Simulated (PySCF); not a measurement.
Gas-phase reaction: Al2F6 + 3 H2 ⇌ Al2H6 + 6 F

Computed with PySCF and rigid-rotor harmonic-oscillator thermochemistry at 1 bar. † marks an energy on the PBE0/def2-TZVP geometry and frequencies; other levels use their own. MP2 and CCSD(T) freeze the core. 6-31G* has spherical d functions here. Open shells (unrestricted): F (multiplicity 2); the rest are closed-shell singlets. Spin-orbit splitting is ignored; it lowers the true energy and changes the entropy of F. Al2H6: computed as isolated molecules; such fragments, hydroxides, amides, oligomers or adducts are transient or little studied in the gas. MP2 isn't extrapolated to the basis-set limit. CCSD(T) isn't extrapolated to the basis-set limit.

MP2/def2-TZVPP† gives ΔH°(298 K) = 3319 kJ.

What do ωB97M-V/def2-TZVP†, CCSD(T)/def2-SVP†, HF/6-31G* give?

ωB97M-V/def2-TZVP†: 3145 kJ; CCSD(T)/def2-SVP†: 2994 kJ; HF/6-31G*: 2375 kJ. For scale, ΔH°(298 K) is 3319 kJ at this level, 3145 kJ at ωB97M-V/def2-TZVP†, and runs from 2375 to 3578 kJ over the 18 levels computed.
